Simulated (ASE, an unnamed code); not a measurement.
## Localised basis functions on Ge(100) slab, H on both faces (90 atoms)

Aim: test how closely localised support functions follow the reference on Ge(100) slab, H on both faces (90 atoms), and at what cost. A setting counts as converged where the r.m.s. difference of forces stays under 1 % of the r.m.s. force.

Main program and level: unnamed code; Kohn-Sham DFT, PBE, PAW (set soft_2), plane waves.

## Step 1: Starting point

The cell holds 90 atoms: 54 Ge and 36 H. Cell: a = 12.002 Å, b = 12.002 Å, c = 20.839 Å, α = 90.0°, β = 90.0°, γ = 90.0°. It derives from Ge (diamond-structure). Diamond-structure Ge (a = 5.658 Å), (100) slab of 6 atomic planes, 3 x 3 surface cells, H on the broken bonds of both faces, 12 Å of vacuum; displaced by a Gaussian of 0.02 Å. Regions: slab, 54 atoms (54 Ge); hydrogen, 36 atoms (36 H). Vacuum lies along c.

Before any run, some limits are plain. Beside vacuum, support functions can miss their usual error bounds without a warning. Sampling is at Γ alone, for a cell whose shortest periodic width is 12 Å.

## Step 2: Plane-wave single point

The first run fixes the reference, at a cutoff of 420 eV.

input.yaml

```yaml
crystal:
  lattice:
    - [12.00243, 0.0, 0.0]
    - [0.0, 12.00243, 0.0]
    - [0.0, 0.0, 20.83919]
  atoms:
    - { symbol: Ge, position: [0.16692, 0.16853, 0.32897] }
    - { symbol: Ge, position: [0.0018, 0.16986, 0.39782] }
    - { symbol: Ge, position: [0.00106, 0.33303, 0.46526] }
    - { symbol: Ge, position: [0.17074, 0.0, 0.53378] }
    - { symbol: Ge, position: [0.16501, 0.16653, 0.60166] }
    - { symbol: Ge, position: [0.00286, 0.16898, 0.67085] }
    - { symbol: Ge, position: [0.1714, 0.4996, 0.33075] }
    - { symbol: Ge, position: [0.99919, 0.49816, 0.39819] }
    - { symbol: Ge, position: [0.00132, 0.66469, 0.46559] }
    - { symbol: Ge, position: [0.16664, 0.33474, 0.53477] }
    - { symbol: Ge, position: [0.16759, 0.5008, 0.60167] }
    - { symbol: Ge, position: [0.00386, 0.50194, 0.66917] }
    - { symbol: Ge, position: [0.16852, 0.83264, 0.3295] }
    - { symbol: Ge, position: [0.00479, 0.83451, 0.39939] }
    - { symbol: Ge, position: [0.00215, 0.99991, 0.46578] }
    - { symbol: Ge, position: [0.16708, 0.66778, 0.53249] }
    - { symbol: Ge, position: [0.16954, 0.83328, 0.60114] }
    - { symbol: Ge, position: [0.00158, 0.83577, 0.67169] }
    - { symbol: Ge, position: [0.50154, 0.16848, 0.32892] }
    - { symbol: Ge, position: [0.33272, 0.16608, 0.39879] }
    - { symbol: Ge, position: [0.33418, 0.33399, 0.46601] }
    - { symbol: Ge, position: [0.50042, 0.00218, 0.53423] }
    - { symbol: Ge, position: [0.50066, 0.16642, 0.60117] }
    - { symbol: Ge, position: [0.33619, 0.16472, 0.66992] }
    - { symbol: Ge, position: [0.50133, 0.50261, 0.33127] }
    - { symbol: Ge, position: [0.33643, 0.49944, 0.3983] }
    - { symbol: Ge, position: [0.33681, 0.66895, 0.4651] }
    - { symbol: Ge, position: [0.49835, 0.33304, 0.53438] }
    - { symbol: Ge, position: [0.50392, 0.49799, 0.60094] }
    - { symbol: Ge, position: [0.33417, 0.49706, 0.66988] }
    - { symbol: Ge, position: [0.50115, 0.83368, 0.32988] }
    - { symbol: Ge, position: [0.33543, 0.83274, 0.39784] }
    - { symbol: Ge, position: [0.33452, 0.00015, 0.46703] }
    - { symbol: Ge, position: [0.50287, 0.66621, 0.53361] }
    - { symbol: Ge, position: [0.50274, 0.83183, 0.60135] }
    - { symbol: Ge, position: [0.33506, 0.83592, 0.67002] }
    - { symbol: Ge, position: [0.83336, 0.165, 0.33105] }
    - { symbol: Ge, position: [0.6698, 0.16708, 0.39894] }
    - { symbol: Ge, position: [0.66671, 0.33311, 0.46766] }
    - { symbol: Ge, position: [0.83464, 0.99903, 0.53403] }
    - { symbol: Ge, position: [0.83857, 0.16787, 0.60092] }
    - { symbol: Ge, position: [0.66713, 0.16593, 0.66937] }
    - { symbol: Ge, position: [0.83601, 0.49941, 0.329] }
    - { symbol: Ge, position: [0.66583, 0.50366, 0.398] }
    - { symbol: Ge, position: [0.6687, 0.66638, 0.46669] }
    - { symbol: Ge, position: [0.83643, 0.3327, 0.53486] }
    - { symbol: Ge, position: [0.83481, 0.49785, 0.60437] }
    - { symbol: Ge, position: [0.66984, 0.49737, 0.6689] }
    - { symbol: Ge, position: [0.83799, 0.83114, 0.33018] }
    - { symbol: Ge, position: [0.66962, 0.83129, 0.39701] }
    - { symbol: Ge, position: [0.67036, 0.00058, 0.4666] }
    - { symbol: Ge, position: [0.83486, 0.66971, 0.53443] }
    - { symbol: Ge, position: [0.83414, 0.83365, 0.60254] }
    - { symbol: Ge, position: [0.67105, 0.83095, 0.67039] }
    - { symbol: H, position: [0.16582, 0.06375, 0.28957] }
    - { symbol: H, position: [0.16773, 0.27105, 0.28963] }
    - { symbol: H, position: [0.00036, 0.06065, 0.71288] }
    - { symbol: H, position: [0.99972, 0.27346, 0.71175] }
    - { symbol: H, position: [0.17066, 0.60436, 0.29009] }
    - { symbol: H, position: [0.16881, 0.39541, 0.29062] }
    - { symbol: H, position: [0.00352, 0.39742, 0.71105] }
    - { symbol: H, position: [0.00049, 0.60197, 0.71243] }
    - { symbol: H, position: [0.16711, 0.93632, 0.28774] }
    - { symbol: H, position: [0.16828, 0.72671, 0.2876] }
    - { symbol: H, position: [0.00501, 0.72935, 0.71157] }
    - { symbol: H, position: [0.00038, 0.93513, 0.71125] }
    - { symbol: H, position: [0.50207, 0.06497, 0.28916] }
    - { symbol: H, position: [0.50395, 0.26788, 0.28993] }
    - { symbol: H, position: [0.33645, 0.06157, 0.71554] }
    - { symbol: H, position: [0.33402, 0.26877, 0.71096] }
    - { symbol: H, position: [0.50036, 0.39621, 0.29014] }
    - { symbol: H, position: [0.50131, 0.60386, 0.28792] }
    - { symbol: H, position: [0.33579, 0.39637, 0.71261] }
    - { symbol: H, position: [0.33937, 0.60307, 0.71163] }
    - { symbol: H, position: [0.50316, 0.72861, 0.28918] }
    - { symbol: H, position: [0.50252, 0.93622, 0.28893] }
    - { symbol: H, position: [0.33699, 0.73282, 0.71146] }
    - { symbol: H, position: [0.33516, 0.93791, 0.71362] }
    - { symbol: H, position: [0.83423, 0.06163, 0.28798] }
    - { symbol: H, position: [0.83522, 0.27177, 0.2874] }
    - { symbol: H, position: [0.67152, 0.06107, 0.71503] }
    - { symbol: H, position: [0.67183, 0.27092, 0.71307] }
    - { symbol: H, position: [0.83626, 0.60365, 0.28763] }
    - { symbol: H, position: [0.83413, 0.39785, 0.28624] }
    - { symbol: H, position: [0.67179, 0.39813, 0.71314] }
    - { symbol: H, position: [0.6681, 0.60498, 0.71162] }
    - { symbol: H, position: [0.836, 0.9414, 0.28698] }
    - { symbol: H, position: [0.83549, 0.73057, 0.28813] }
    - { symbol: H, position: [0.66789, 0.93782, 0.71163] }
    - { symbol: H, position: [0.66852, 0.7301, 0.71235] }
kpoints:
  mp_grid: { grid: [1, 1, 1] }
hamiltonian:
  xc: pbe
scf:
  occupations: { method: gaussian, width: 0.05 }
output:
  forces: true
  populations: intrinsic
  dos:
    method: { smearing: { sigma: 0.1 } }
    de: 0.1
    projected:
      site_lists:
        Ge: [Ge]
        H: [H]
        slab: [0, 1, 2, 3, 4, 5, 6, 7, 8, 9, 10, 11, 12, 13, 14, 15, 16, 17, 18, 19, 20, 21, 22, 23, 24, 25, 26, 27, 28, 29, 30, 31, 32, 33, 34, 35, 36, 37, 38, 39, 40, 41, 42, 43, 44, 45, 46, 47, 48, 49, 50, 51, 52, 53]
        hydrogen: [54, 55, 56, 57, 58, 59, 60, 61, 62, 63, 64, 65, 66, 67, 68, 69, 70, 71, 72, 73, 74, 75, 76, 77, 78, 79, 80, 81, 82, 83, 84, 85, 86, 87, 88, 89]
  eigenvalues: true
  write_density: true
  write_potential: true
  volumetric_format: npy
```

Started as:

```console
> dft run input.yaml --threads 8 --pin off --max-ram 15872MiB --backend cpu --events-out ev --progress --plain --runs-dir out
```

Numbers of over 12 decimals in the logs are rounded to 6 here.

Output:

```text
Engine: dft, aarch64-unknown-linux-gnu
Pseudopotentials: kind: paw
Pseudopotential: Ge, paw, valence charge 14, recommended cutoff 420 eV (normal), Ge.paw
Pseudopotential: H, paw, valence charge 1, recommended cutoff 420 eV (normal), H.paw
[... 5 lines on functional and potentials left out ...]
Crystal: 90 atoms, lattice volume = 3002.059 Å³
Basis set: ecut = 420 eV, 58645 PW (Γ), exchange–correlation on 162×162×288 points (8 copies of the dense FFT grid, shifted against one another)
Bands: 486, of which v1, the nominal top of the filled ones, is band 396 counted from 1 (395 counted from 0)
Symmetry: 1 space group operations
Space group: P1 (ITA 1), of the structure as read, at distance tolerance 1.4e-4 Å
k-points: 1
[... 5 lines on functional and potentials left out ...]
Initial density: superposition of atomic densities (neutral atoms: chi_scale 0, normalization atom), corrected by the library's trained network
Initial wavefunctions: pseudopotential atomic-orbital guess
Functional: x = pbe(κ = 0.804, μ = 0.219515), c = pbe(β = 0.066725)
SCF iter   1: F=—  HF=-232481.317634 eV  |F-HF|=—  |Δ(HF+E_count)|=         —  Δρ=2.28e-3  dr2=1.82e-1  ethr=1.77e-3  ⟨swp⟩=6.0  Hψ=1796  notcnv=0  defer=17
preconditioner: auto → Resta (q_TF=auto, 2.185 Å⁻¹)  ε∞=1.8  [insulator: Δε(μ)=1.243 eV  Ē_g=21.867 eV  σ=0.050 eV  W_gap=1.00  n_scr=542 (ndim 8)  ℏωp=19.1 eV  f_vac=0.509  D(μ)=0.00/eV (n_scr^D=0)  ε∞_Penn≈1.8  vacuum switching on, ρ_ref=3.5e-2 e/Å³]
SCF iter   2: F=—  HF=-232481.295842 eV  |F-HF|=—  |Δ(HF+E_count)|=   2.18e-2  Δρ=1.25e-3  dr2=4.96e-2  ethr=2.30e-5  ⟨swp⟩=3.0  Hψ=957  notcnv=0  defer=58
SCF iter   3: F=—  HF=-232481.303475 eV  |F-HF|=—  |Δ(HF+E_count)|=   7.63e-3  Δρ=5.34e-4  dr2=3.92e-2  ethr=6.26e-6  ⟨swp⟩=3.0  Hψ=804  notcnv=0  defer=58
SCF iter   4: F=—  HF=-232481.300923 eV  |F-HF|=—  |Δ(HF+E_count)|=   2.55e-3  Δρ=2.24e-4  dr2=1.15e-2  ethr=4.95e-6  ⟨swp⟩=2.0  Hψ=487  notcnv=0  defer=58
SCF iter   5: F=—  HF=-232481.299248 eV  |F-HF|=—  |Δ(HF+E_count)|=   1.67e-3  Δρ=9.53e-5  dr2=8.91e-4  ethr=1.45e-6  ⟨swp⟩=2.0  Hψ=466  notcnv=0  defer=58
SCF iter   6: F=—  HF=-232481.299170 eV  |F-HF|=—  |Δ(HF+E_count)|=   7.80e-5  Δρ=4.56e-5  dr2=9.86e-5  ethr=1.13e-7  ⟨swp⟩=3.0  Hψ=930  notcnv=0  defer=81
SCF iter   7: F=—  HF=-232481.300322 eV  |F-HF|=—  |Δ(HF+E_count)|=   1.15e-3  Δρ=2.03e-5  dr2=1.56e-5  ethr=1.24e-8  ⟨swp⟩=2.0  Hψ=475  notcnv=0  defer=81
SCF iter   8: F=—  HF=-232481.300330 eV  |F-HF|=—  |Δ(HF+E_count)|=   8.45e-6  Δρ=7.99e-6  dr2=6.28e-6  ethr=1.97e-9  ⟨swp⟩=2.0  Hψ=521  notcnv=0  defer=81
SCF iter   9: F=—  HF=-232481.300331 eV  |F-HF|=—  |Δ(HF+E_count)|=   7.18e-7  Δρ=2.34e-6  dr2=1.85e-7  ethr=7.94e-10  ⟨swp⟩=2.0  Hψ=499  notcnv=0  defer=81
SCF iter  10: F=-232481.300331 eV  HF=-232481.300331 eV  |F-HF|=1.24e-8  |Δ(HF+E_count)|=   1.45e-7  Δρ=1.05e-6  dr2=3.90e-8  ethr=1.26e-11  ⟨swp⟩=17.0  Hψ=3431  notcnv=0
SCF 1 converged in 10 iterations: F = -232481.300331 eV  dr2 = 3.90e-8
  greatest PAW one-centre occupation: 0.998 electrons in one spin orbital (limit 2), on the Ge atom at site 18 (counted from 0), in its partial waves of l = 2
WARN: The output density's exchange-correlation potential varies sharply where the density is thin. Do not read a vacuum level from v_tot or v_xc, or from such a field of the output density. On a cell that repeats whose density bears no net charge and no dipole along the vacuum's axis use v_es (v_loc + v_h of the components); [...]
SCF converged after 10 iterations
Free energy (F): -232481.300331 eV
Harris-Foulkes:  -232481.300331 eV  (|F-HF|=1.24e-8)
Internal energy: -232481.300331 eV  (E = F + TS)
E sigma→0 (E₀):  -232481.300331 eV
Fermi energy:    1.457144 eV
--- Per-component energies (eV) ---
  E_band       = -13583.841671
  E_kinetic    = 6530.213964
  E_local      = -586929.796305  (includes V_loc(G=0)·N_el)
  E_nonlocal   = 22705.955981
  E_hartree    = 282511.387490
  E_xc         = -4400.887930
  E_vxc        = -3902.665601  (∫ρ·V_xc dr)
  E_paw        = -109140.118787  (= ΣΔE_a)
  E_vpaw       = -17010.297335  (= ΣTr[D̂ρ^β])
  E_aug_tail   = -0.027669  (compensation charges beyond the density's cutoff)
  E_ewald      = 156241.972924
  E_smearing   = -0.000000  (= −TS)
  E_closure    = -0.000000  (closes the sum)
  Σ components = -232481.300331   (vs F -232481.300331, Δ=0.00e0)
--- Forces (eV/Å), atoms counted from 1 ---
  atom   1  Ge     0.06087475    -0.43945018     1.31491411
  atom   2  Ge    -0.09914637    -0.53792081    -0.19718325
  atom   3  Ge    -0.00308651     0.14345625     0.32959905
  atom   4  Ge    -0.51785473     0.00452615     0.08780638
  atom   5  Ge     0.61691434    -0.00317974     0.24754112
  atom   6  Ge    -0.26696870    -0.75763942    -0.19394570
  atom   7  Ge    -0.41566685     0.12241080     0.88178589
  atom   8  Ge     0.48547609     0.13226657    -0.34277571
  atom   9  Ge    -0.19166753     0.21127217    -0.00005689
  atom  10  Ge     0.06979735    -0.13005195    -0.21399010
  atom  11  Ge     0.23899042     0.20867850     0.01565870
  atom  12  Ge    -0.25069507    -0.39534134    -0.38908260
  atom  13  Ge     0.07035678    -0.23739504     0.47203742
  atom  14  Ge    -0.20750385    -0.32124402    -0.37569711
[...]
atom  89  H      0.02570441    -0.34798654     0.02916713
  atom  90  H      0.02181043    -0.34303425     0.48409328
  max |Σ_I F_I| component: 8.60e-6 eV/Å
--- Band table (eV) ---
  k-point 0: bands = ["-23.4184", "-23.4135", "-23.4111", "-23.4088", [... 470 levels ...], "6.2472", "6.2685", "6.2891", "6.3093", "6.3177", "6.3230", "6.3495", "6.3569", "6.5535", "6.6657", "6.6849", "6.7913"]
--- intrinsic populations: 90 sites ---
  site symbol       q [e]
     0     Ge     13.8534
     1     Ge     14.0286
     2     Ge     13.9970
[...]
89      H      1.0527
  spilling = 0.000000 (of n_electrons = 792.000000)
```

Run time: 32 s. Hardware: 8 threads of Arm Neoverse V2, shared host; peak memory 3.9 GiB; 4 min of CPU time.

The program notes that the exchange-correlation potential is rough where the density is thin.

Read from the output:

- free energy: -232481.3003 eV
- free energy per atom: -2583.1256 eV/atom
- SCF cycles: 10
- r.m.s. force component: 0.4008 eV/Å
- longest force: 2.261 eV/Å
- Fermi energy: 1.457 eV
- gap (highest filled to lowest empty level): 1.222 eV
- potential in mid-vacuum, over the Fermi level: 3.844 eV
- potential 4.5 Å over the upper face: 3.851 eV
- potential 4.5 Å under the lower face: 3.837 eV

Length of the force by element:

```csv
element,coordination,atoms,mean length of the force (eV/Å),spread,least,most
Ge,all,54,0.635,0.400,0.170,2.26
H,all,36,0.507,0.318,0.153,1.60
```

Intrinsic-atomic-orbital charges by element:

| element | coordination | atoms | mean charge (e) | spread | least | most |
| --- | --- | --- | --- | --- | --- | --- |
| Ge | all | 54 | 0.0363 | 0.0719 | -0.033 | 0.147 |
| H | all | 36 | -0.0544 | 0.0023 | -0.0588 | -0.0484 |

By region:

```csv
region,atoms,mean length of the force (eV/Å),net charge (e)
slab,54,0.635,1.96
hydrogen,36,0.507,-1.96
```

States in the cell by windows of 1 eV, zero at the Fermi level; the larger projections on atomic orbitals stand beside the total:

```
from (eV)  to (eV)  total  slab  Ge p  Ge s  H s  hydrogen
      -18      -13    0.0   0.0   0.0   0.0  0.0       0.0
      -13      -12    2.0   1.9   0.1   1.8  0.1       0.1
      -12      -11   16.2  14.7   2.8  11.9  1.5       1.5
      -11      -10   27.5  23.8   5.7  18.0  3.6       3.6
      -10       -9   12.8  10.5   2.6   7.8  2.3       2.3
       -9       -8   11.5   9.7   3.2   6.5  1.7       1.7
       -8       -7   18.0  15.6   6.9   8.6  2.2       2.2
       -7       -6   17.6  15.0   7.9   7.1  2.4       2.4
       -6       -5   20.5  10.7   8.3   2.4  9.5       9.5
       -5       -4   20.9  17.7  15.0   2.7  3.0       3.0
       -4       -3   27.3  24.0  23.7   0.3  3.0       3.0
       -3       -2   44.8  38.6  37.8   0.7  6.0       6.0
       -2       -1   23.0  21.3  20.7   0.6  1.6       1.6
       -1        0    9.9   9.5   9.4   0.0  0.4       0.4
        0        1    7.6   7.1   3.5   3.6  0.2       0.2
        1        2   30.4  27.3  17.6   9.7  1.4       1.4
        2        3   30.7  23.2  17.0   6.2  2.8       2.8
        3        4   52.4  35.6  30.8   4.8  4.6       4.6
        4        5   50.0  23.1  21.3   1.8  3.6       3.6
```

Between -25 and -18 eV lie 540 more states.

The levels nearest the highest filled one (over half full), pooled over k-points and spins:

```csv
level less the highest filled one (eV),occupation
-0.445,2
-0.386,2
-0.286,2
-0.228,2
-0.0856,2
0,2
1.22,0
1.53,0
1.54,0
1.56,0
1.65,0
1.66,0
```

Planar average of the electrostatic potential energy along the normal, with the Fermi level as zero, after a running mean with a triangular window 4 Å wide at its base:

```
height (Å)  potential energy (eV)
       0.0                   3.84
       0.6                   3.84
       1.2                   3.84
       1.7                   3.84
       2.3                   3.83
       2.9                   3.82
       3.6                   3.76
       4.2                   3.44
       4.8                   2.65
       5.4                   1.31
       5.9                  -0.40
       6.5                  -2.02
       7.1                  -3.19
       7.7                  -3.81
       8.2                  -4.06
       8.8                  -4.07
       9.4                  -4.11
      10.0                  -4.13
      10.7                  -4.12
      11.3                  -4.15
      11.9                  -4.09
      12.4                  -4.09
      13.0                  -3.90
      13.6                  -3.37
      14.2                  -2.34
      14.8                  -0.79
      15.3                   0.94
      15.9                   2.39
      16.5                   3.32
      17.1                   3.75
      17.8                   3.85
      18.4                   3.85
      19.0                   3.85
      19.5                   3.85
      20.1                   3.85
      20.7                   3.84
```

Electrostatic potential energy in the cb plane at fractional x = 0.000, with atoms of Ge and H within 0.2 Å of it. With pseudopotentials it is smooth inside the atoms' cores, unlike the true potential.

Ten even steps from '0' (-37 eV) to '9' (5 eV), each cell a mean:
```
99999999999999999999999862001589999999997589
99999999999999999999988776546899999998773069
99999999999999999999852236889999999974223689
99999999999999999999720004899999999861001589
99999999999999999999730015899999999962002689
99999999999999999999875567888999999987555589
99999999999999999999999875324799999999984169
99999999999999999999999862001589999999998899
99999999999999999999999862001589999999997589
99999999999999999999988776446899999998774059
99999999999999999999853247889999999974224689
99999999999999999999720004899999999851001689
99999999999999999999730015899999999862002699
99999999999999999999875457778999999986555489
99999999999999999999998875224799999999984169
99999999999999999999999861001589999999998899
99999999999999999999999862001589999999997479
99999999999999999999987776546899999998774169
99999999999999999999852236889999999974224689
99999999999999999999620004899999999851001589
99999999999999999999730015899999999862002689
99999999999999999999875567888999999986555589
99999999999999999999999875224799999999984059
99999999999999999999999862001489999999998789
```
Columns run along c (16.0 Å, from fractional 0.00 to 0.77 of the cell; values clipped at the 3rd and 97th percentile), rows up along b (12.0 Å). Atoms in or near the plane, at fractional coordinates: Ge at (0.40, 0.17), Ge at (0.47, 0.33), Ge at (0.67, 0.17), Ge at (0.40, 0.50), Ge at (0.47, 0.66), Ge at (0.67, 0.50), Ge at (0.40, 0.83), Ge at (0.47, 0.00), Ge at (0.67, 0.84), H at (0.71, 0.06), H at (0.71, 0.27), H at (0.71, 0.40), H at (0.71, 0.60), H at (0.71, 0.73) and more.

Valence density in the cb plane at fractional x = 0.000, with atoms of Ge and H within 0.2 Å of it. It is the smooth field of the valence electrons, not physical close to the nuclei.

Ten steps, logarithmic in the rise over the least value, from '0' (0 e/Å³) to '9' (36 e/Å³), each cell a mean:
```
00000000001248731000000000121000000000000000
00000000011122210000000011232100000000000000
00000001244211000000000135421000000000000000
00000001599510000000001279731000000000000000
00000001477410000000001258621000000000000000
00000000122211100000000112222100000000000000
00000000001124311000000001232100000000000000
00000000001259841000000000011000000000000000
00000000001258731000000000111000000000000000
00000000011122210000000011232100000000000000
00000001233211000000000134321000000000000000
00000001599410000000001379721000000000000000
00000001488410000000001268521000000000000000
00000000122211100000000112222000000000000000
00000000001124321000000001232100000000000000
00000000001269841000000000111000000000000000
00000000001258731000000000121000000000000000
00000000011122210000000011232100000000000000
00000001244211000000000135321000000000000000
00000012599410000000001379731000000000000000
00000001477310000000001258521000000000000000
00000000122211100000000112222100000000000000
00000000001124321000000001232100000000000000
00000000001259841000000000111000000000000000
```
Columns run along c (16.0 Å, from fractional 0.23 to 1.00 of the cell), rows up along b (12.0 Å). Atoms in or near the plane, at fractional coordinates: Ge at (0.40, 0.17), Ge at (0.47, 0.33), Ge at (0.67, 0.17), Ge at (0.40, 0.50), Ge at (0.47, 0.66), Ge at (0.67, 0.50), Ge at (0.40, 0.83), Ge at (0.47, 0.00), Ge at (0.67, 0.84), H at (0.71, 0.06), H at (0.71, 0.27), H at (0.71, 0.40), H at (0.71, 0.60), H at (0.71, 0.73) and more.

Mean intrinsic-atomic-orbital charges: Ge +0.04, H -0.05 e. Charges this small depend on the projection, at times even in sign. By these charges the region 'slab' has given 2.0 e to 'hydrogen'; where the regions aren't neutral units, this includes their ionic charge. The largest share in the top eV of filled states is Ge p (97 % of the projected weight), and in the lowest eV of empty states Ge p (53 % of the projected weight). The potential stands 4.46 eV above the highest filled level over the upper face and 4.45 eV under the lower one, a reading of the ionisation potential at this level on the run's k-points.

(Continued in part 2 of 2.)

[Logs are printed without paths, hosts, clocks, repeated set-up lines and the standing remarks that a program may print on its own settings, such as how far it seeks lower states.]

[Hosts, paths, dates, database ids (printed as entryN), source tags and the programs' standing remarks are cut or masked in the printed files.]
